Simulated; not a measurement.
# Lattice dynamics of (ZnSe)1(CuBr)3 [001] superlattice, started as zinc blende, part 2 of 2

Aim: the vibrations of (ZnSe)1(CuBr)3 [001] superlattice, started as zinc blende, their spectra, and whether the structure is stable.

DFT PBE, scalar-relativistic, plane waves, PAW.

So far. Step 4 (Tight relaxation): The largest force component left is 0.29 meV/Å and the pressure is 0.000 GPa, within the tolerances set. The cell now holds 23.78 Å³/atom. The relaxed cell has a, b, c = 4.055, 4.125, 11.375 Å (conventional setting).

The structure was built from a prototype and need not be the compound's stable phase.

## 5. Zone-centre response

The zone centre is the only wavevector solved here; it holds the modes that light can see, as far as symmetry allows. No field response is asked.

Contents of input.yaml:

```yaml
crystal:
  lattice:
    - [2.8675739887, 2.8675739887, 0.0]
    - [-2.9165393422, 2.9165393422, 0.0]
    - [0.0, 0.0, 11.3745194149]
  atoms:
    - { symbol: Br, position: [1.0, 0.5, 0.3776693198] }
    - { symbol: Br, position: [0.5, 1.0, 0.6254394163] }
    - { symbol: Br, position: [1.0, 0.5, 0.8725622869] }
    - { symbol: Cu, position: [0.5, 0.5, 0.2354382812] }
    - { symbol: Cu, position: [0.0, 0.0, 0.4924788725] }
    - { symbol: Cu, position: [0.5, 0.5, 0.7418760384] }
    - { symbol: Se, position: [0.5, 1.0, 0.1328528639] }
    - { symbol: Zn, position: [0.0, 0.0, 0.021682921] }
kpoints:
  mp_grid: { grid: [8, 8, 4] }
hamiltonian:
  xc: pbe
scf:
  occupations: { method: gaussian, width: 0.01 }
output:
  eigenvalues: true
phonons:
  method: dfpt
```

Command:

```console
dft run input.yaml --threads 8 --pin off --max-ram 14336MiB --backend cpu --events-out ev --progress --plain --runs-dir out
```

Numbers of over 12 decimals in the logs are rounded to 6 here.

What it wrote:

```text
zone centre: on kpoints.mp_grid the ground state, and the responses unless they are solved on pairs of k-points, stand on 102 of the mesh's 256 k-points, reduced under 2 symmetry operations, with k and −k counted as one. Each operation leaves every solved displacement unchanged or reverses it
[...]
Crystal: 8 atoms, lattice volume = 190.259 Å³
Basis set: ecut = 420 eV, 3711 PW (Γ), exchange–correlation on 60×60×160 points (8 copies of the dense FFT grid, shifted against one another)
Bands: 64, of which v1, the nominal top of the filled ones, is band 53 counted from 1 (52 counted from 0)
Symmetry: 4 space group operations
k-points: 102 of 256 (irreducible under 2 space group operations, time reversal used)
[...]
SCF iter   1: F=—  HF=-37015.936471 eV  |F-HF|=—  |Δ(HF+E_count)|=         —  Δρ=1.95e-3  dr2=2.37e-2  ethr=1.77e-3  ⟨swp⟩=6.8  Hψ=26538  notcnv=0  defer=38
[...]
SCF iter  18: F=-37015.933124 eV  HF=-37015.933124 eV  |F-HF|=0.00e0  |Δ(HF+E_count)|=  4.37e-11  Δρ=6.16e-8  dr2=8.55e-12  ethr=1.00e-12  ⟨swp⟩=11.7  Hψ=37008  notcnv=0
SCF 1 converged in 18 iterations: F = -37015.933124 eV  dr2 = 8.55e-12
[...]
DFPT response loops at Γ: preconditioner auto → Resta (q_TF=auto, 2.475 Å⁻¹)  ε∞=19.9 (no band partly filled); β = 1.00, the filter's whole step (`scf.mixing.beta` (0.50) is not read by the response loops at its default; to damp them type it under 1.00, their step now; it binds the ground state too); Broyden in place of MSR1
SCF converged after 18 iterations
Free energy (F): -37015.933124 eV
[...]
Internal energy: -37015.933124 eV  (E = F + TS)
E sigma→0 (E₀):  -37015.933124 eV
Fermi energy:    6.903131 eV
[...]
--- Band table (eV; the first three rows and the last of 102) ---
  k-point 0: bands = [... 49 lower, 6.1735, 6.4970, 6.5993, 6.8272, 6.9790, 9.0603, 9.3623, 9.8503, ... 7 higher]
  k-point 1: bands = [... 49 lower, 6.2180, 6.3644, 6.4624, 6.7985, 7.3723, 8.7889, 9.3554, 9.8661, ... 7 higher]
  k-point 2: bands = [... 49 lower, 6.2035, 6.2639, 6.4188, 6.7661, 7.8195, 8.3669, 9.3687, 9.9071, ... 7 higher]
  k-point 101: bands = [... 49 lower, 5.4614, 5.5477, 5.7229, 5.8049, 9.2754, 9.4392, 10.3391, 10.4309, ... 7 higher]
--- Phonons (Γ-DFPT): 16 representative perturbations + reference, on 102 of 256 k-points (Σ response iterations 56) ---
  k mesh reduced under 2 symmetry operations, with k and −k counted as one. Each operation leaves every solved displacement unchanged or reverses it
  ASR residual: 7.303e-5 → 0.000e0 eV/Å²; symmetrization residual: 9.046e-6 eV/Å²
  ASR residual per site (eV/Å²): 7.72e-6 1.47e-5 2.86e-5 3.90e-5 4.89e-5 4.42e-5 7.30e-5 4.77e-5
  Γ frequencies (cm⁻¹): 0.00 0.00 0.00 33.18 37.20 38.23 41.65 45.12 50.27 79.31 84.02 86.42 89.96 106.14 112.91 122.25 128.52 146.89 150.60 151.16 165.02 205.33 219.09 254.90
  non-analytic LO–TO correction: not included (Born effective charges unavailable; polar crystals: no LO–TO splitting at Γ)
```

It took 6.2 min on 8 threads of Intel Xeon Platinum 8175M at 2.50GHz (Skylake/Cascade Lake), shared host; peak memory 4.1 GiB; 44 min of CPU time.

In the SCF lines HF is the Harris–Foulkes energy and dr2 the Hartree energy of the density residual, in eV; the loop may stop once dr2 is under the threshold and the program's other checks hold. Hψ counts applications of the Hamiltonian.

This step gave:

```yaml
sum_rule_residual_before_enforcement: 7.30e-5 eV/Å²
point_group: mm2
highest_optical_mode_at_the_zone_centre_no_lo_to_term: 254.9 cm⁻¹
lowest_optical_zone_centre_mode: 33.18 cm⁻¹
```

Without the LO-TO term. Patterns of degenerate modes are one choice out of their space. The modes at Γ (shares of kinetic energy by element, %):

| mode | frequency (cm⁻¹) | symmetry | Br % | Cu % | Se % | Zn % |
| --- | --- | --- | --- | --- | --- | --- |
| 1 | 0.0 | acoustic | 42 | 33 | 14 | 11 |
| 2 | 0.0 | acoustic | 42 | 33 | 14 | 11 |
| 3 | 0.0 | acoustic | 42 | 33 | 14 | 11 |
| 4 | 33.2 | B1 | 20 | 78 | 1 | 1 |
| 5 | 37.2 | B2 | 20 | 17 | 0 | 63 |
| 6 | 38.2 | B1 | 25 | 74 | 1 | 0 |
| 7 | 41.6 | B2 | 19 | 50 | 23 | 8 |
| 8 | 45.1 | B2 | 31 | 58 | 10 | 0 |
| 9 | 50.3 | B1 | 2 | 36 | 31 | 32 |
| 10 | 79.3 | A1 | 20 | 50 | 19 | 11 |
| 11 | 84.0 | B1 | 67 | 25 | 3 | 5 |
| 12 | 86.4 | A1 | 41 | 54 | 1 | 4 |
| 13 | 90.0 | B2 | 74 | 8 | 1 | 17 |
| 14 | 106.1 | B1 | 68 | 32 | 0 | 0 |
| 15 | 112.9 | A1 | 37 | 63 | 0 | 0 |
| 16 | 122.2 | B1 | 76 | 23 | 0 | 1 |
| 17 | 128.5 | A1 | 36 | 51 | 1 | 12 |
| 18 | 146.9 | A1 | 67 | 31 | 1 | 1 |
| 19 | 150.6 | A1 | 55 | 15 | 18 | 13 |
| 20 | 151.2 | B2 | 53 | 47 | 0 | 0 |
| 21 | 165.0 | B2 | 61 | 39 | 0 | 0 |
| 22 | 205.3 | A1 | 3 | 2 | 47 | 48 |
| 23 | 219.1 | B2 | 1 | 48 | 51 | 0 |
| 24 | 254.9 | B1 | 0 | 0 | 50 | 50 |

Displacements in mode 4 (33.2 cm⁻¹), the largest set to 1:
```
Br1 -0.21 -0.21  0.00
Br2  0.52  0.52  0.00
Br3 -0.09 -0.09  0.00
Cu4 -0.70 -0.70  0.00
Cu5  1.00  1.00  0.00
Cu6 -0.26 -0.26  0.00
Se7 -0.14 -0.14  0.00
Zn8 -0.14 -0.14  0.00
```

Displacements in mode 11 (84.0 cm⁻¹), the largest set to 1:
```
Br1  1.00  1.00  0.00
Br2  0.37  0.37  0.00
Br3  0.03  0.03  0.00
Cu4 -0.53 -0.53  0.00
Cu5 -0.47 -0.47  0.00
Cu6 -0.13 -0.13  0.00
Se7 -0.24 -0.24  0.00
Zn8 -0.32 -0.32  0.00
```

Before it was imposed, the acoustic sum rule was missed by 7.3e-5 eV/Å². Small misses are needed for a sound result but don't prove that mesh and cutoff are converged. The lowest optical mode is real, 33.2 cm⁻¹.

## 6. Another isotope, element Br, natural mass 79.904 amu

An isotope changes the mass and not the force constants, so no new electronic calculation is needed; the shifts show which modes move this element.

The same force constants with the mass of Br changed from 79.904 to 80.916 u (phonopy, no LO-TO term). Both lists are sorted by frequency; levels can cross, so a row need not hold one and the same mode. Modes under 3 cm⁻¹ are left out. Isotope shifts, by row:

| q | rank | natural mass (cm⁻¹) | changed mass (cm⁻¹) |
| --- | --- | --- | --- |
| 0 0 0 | 4 | 33.18 | 33.14 |
| 0 0 0 | 5 | 37.2 | 37.15 |
| 0 0 0 | 6 | 38.23 | 38.17 |
| 0 0 0 | 7 | 41.65 | 41.6 |
| 0 0 0 | 8 | 45.12 | 45.03 |
| 0 0 0 | 9 | 50.27 | 50.26 |
| 0 0 0 | 10 | 79.31 | 79.21 |
| 0 0 0 | 11 | 84.02 | 83.67 |
| 0 0 0 | 12 | 86.42 | 86.19 |
| 0 0 0 | 13 | 89.96 | 89.54 |
| 0 0 0 | 14 | 106.1 | 105.7 |
| 0 0 0 | 15 | 112.9 | 112.7 |
| 0 0 0 | 16 | 122.2 | 121.7 |
| 0 0 0 | 17 | 128.5 | 128.2 |
| 0 0 0 | 18 | 146.9 | 146.3 |
| 0 0 0 | 19 | 150.6 | 150.1 |
| 0 0 0 | 20 | 151.2 | 150.7 |
| 0 0 0 | 21 | 165 | 164.4 |
| 0 0 0 | 22 | 205.3 | 205.3 |
| 0 0 0 | 23 | 219.1 | 219.1 |
| 0 0 0 | 24 | 254.9 | 254.9 |

A mode of this element alone would shift by -0.63 %. The highest zone-centre frequency without the field goes from 254.9 to 254.9 cm⁻¹ (+0.0 %). The product of the frequency ratios over all optical modes at Γ is 0.952; the product rule, (m/m′)^(3k/2) (M′/M)^(3/2) with k = 3 such atoms and M the mass of the cell, gives 0.952.

## 7. Isotope substitution, element Cu, natural mass 63.546 amu

The same for Cu, from 63.55 to 64.93 u.

A mode of this element alone would shift by -1.07 %. The highest zone-centre frequency without the field goes from 254.9 to 254.9 cm⁻¹ (+0.0 %). The product of the frequency ratios over all optical modes at Γ is 0.918; the product rule, (m/m′)^(3k/2) (M′/M)^(3/2) with k = 3 such atoms and M the mass of the cell, gives 0.918.

## 8. Isotope substitution, element Se, natural mass 78.971 amu

The same for Se, from 78.97 to 81.92 u.

A mode of this element alone would shift by -1.81 %. The highest zone-centre frequency without the field goes from 254.9 to 252.6 cm⁻¹ (-0.9 %). The product of the frequency ratios over all optical modes at Γ is 0.954; the product rule, (m/m′)^(3k/2) (M′/M)^(3/2) with k = 1 such atoms and M the mass of the cell, gives 0.954.

## 9. Isotope substitution, element Zn, natural mass 65.38 amu

The same for Zn, from 65.38 to 67.92 u.

The same force constants with the mass of Zn changed from 65.380 to 67.925 u (phonopy, no LO-TO term). Both lists are sorted by frequency; levels can cross, so a row need not hold one and the same mode. Modes under 3 cm⁻¹ are left out. Isotope shifts, by row:

| q | rank | natural mass (cm⁻¹) | changed mass (cm⁻¹) |
| --- | --- | --- | --- |
| 0 0 0 | 4 | 33.18 | 33.17 |
| 0 0 0 | 5 | 37.2 | 36.75 |
| 0 0 0 | 6 | 38.23 | 38.23 |
| 0 0 0 | 7 | 41.65 | 41.59 |
| 0 0 0 | 8 | 45.12 | 45.12 |
| 0 0 0 | 9 | 50.27 | 49.96 |
| 0 0 0 | 10 | 79.31 | 79.14 |
| 0 0 0 | 11 | 84.02 | 83.94 |
| 0 0 0 | 12 | 86.42 | 86.34 |
| 0 0 0 | 13 | 89.96 | 89.68 |
| 0 0 0 | 14 | 106.1 | 106.1 |
| 0 0 0 | 15 | 112.9 | 112.9 |
| 0 0 0 | 16 | 122.2 | 122.2 |
| 0 0 0 | 17 | 128.5 | 128.2 |
| 0 0 0 | 18 | 146.9 | 146.8 |
| 0 0 0 | 19 | 150.6 | 150.2 |
| 0 0 0 | 20 | 151.2 | 151.2 |
| 0 0 0 | 21 | 165 | 165 |
| 0 0 0 | 22 | 205.3 | 203.5 |
| 0 0 0 | 23 | 219.1 | 219.1 |
| 0 0 0 | 24 | 254.9 | 252.5 |

A mode of this element alone would shift by -1.89 %. The highest zone-centre frequency without the field goes from 254.9 to 252.5 cm⁻¹ (-0.9 %). The product of the frequency ratios over all optical modes at Γ is 0.951; the product rule, (m/m′)^(3k/2) (M′/M)^(3/2) with k = 1 such atoms and M the mass of the cell, gives 0.951.

## 10. Outcome

```json
{
 "space group after relaxation (within 0.01 Å)": "Pmm2",
 "volume per atom": "23.8 Å³",
 "gap on the k-mesh": "0.152 eV",
 "highest optical mode at the zone centre (no LO-TO term)": "255 cm⁻¹",
 "lowest optical zone-centre mode": "33.2 cm⁻¹",
 "imaginary modes at Γ (the only wavevector solved)": "none"
}
```

The structure is stable against zone-centre distortions, since no mode there is imaginary; other wavevectors were not solved, so zone-boundary instabilities are untested. Without the field, the optical modes at Γ span 33 to 255 cm⁻¹. No dispersion was computed. The starting cell was built on a prototype and not taken from a measurement, so the phase need not exist. These are harmonic frequencies at zero temperature: anharmonic shifts, linewidths and thermal expansion are left out.

[Logs are printed without paths, hosts, clocks, repeated set-up lines and the standing remarks that a program may print on its own settings, such as how far it seeks lower states.]

[Hosts, paths, dates, database ids (printed as entryN), source tags and the programs' standing remarks are cut or masked in the printed files.]
